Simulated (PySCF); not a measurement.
Gas-phase reaction: SnCl4 + F2 = SnCl2 + 2 ClF

Method: PySCF energies (xtb for GFN2) plus ideal-gas RRHO corrections (1 bar). † marks an energy on the PBE0/def2-TZVP geometry and frequencies; other levels use their own. MP2 and CCSD(T) freeze the core. All species are closed-shell singlets. B3LYP is the form with VWN-RPA correlation. Sn: scalar-relativistic def2 core potential, no spin-orbit coupling. MP2 isn't extrapolated to the basis-set limit; its ΔH°(298 K) is 237.1 kJ in def2-SVP and 187.3 kJ in def2-TZVPP. CCSD(T) isn't extrapolated to the basis-set limit; its ΔH°(298 K) is 218.3 kJ in def2-SVP and 183.5 kJ in def2-TZVPP. The harmonic model lacks anharmonicity and excited electronic states, which grow with temperature; levels with a mode under 35 cm⁻¹ are left out. Soft modes under 120 cm⁻¹ make the harmonic entropy rough for SnCl4, SnCl2.

| level | ΔE electronic, kJ | ΔH°(298 K), kJ | ΔS°(298 K), J/K | ΔG°(600 K), kJ |
|---|---|---|---|---|
| B3LYP/def2-TZVP† | 127 | 123 | 171 | 21 |
| CCSD(T)/def2-SVP† | 223 | 218 | 171 | 117 |
| GFN2-xTB | -29 | -32 | 159 | -126 |
| M06-2X/def2-TZVP† | 184 | 179 | 171 | 78 |
| MP2/def2-SVP† | 242 | 237 | 171 | 136 |
| MP2/def2-TZVPP† | 192 | 187 | 171 | 86 |
| PBE0/def2-QZVP† | 161 | 156 | 171 | 55 |
| PBE0/def2-SVP† | 202 | 197 | 171 | 96 |
| PBE0/def2-TZVP | 168 | 163 | 171 | 62 |
| LDA/def2-TZVP† | 162 | 157 | 171 | 56 |
ΔH° is lowest at GFN2-xTB and highest at MP2/def2-SVP†. No reference value is set beside these.
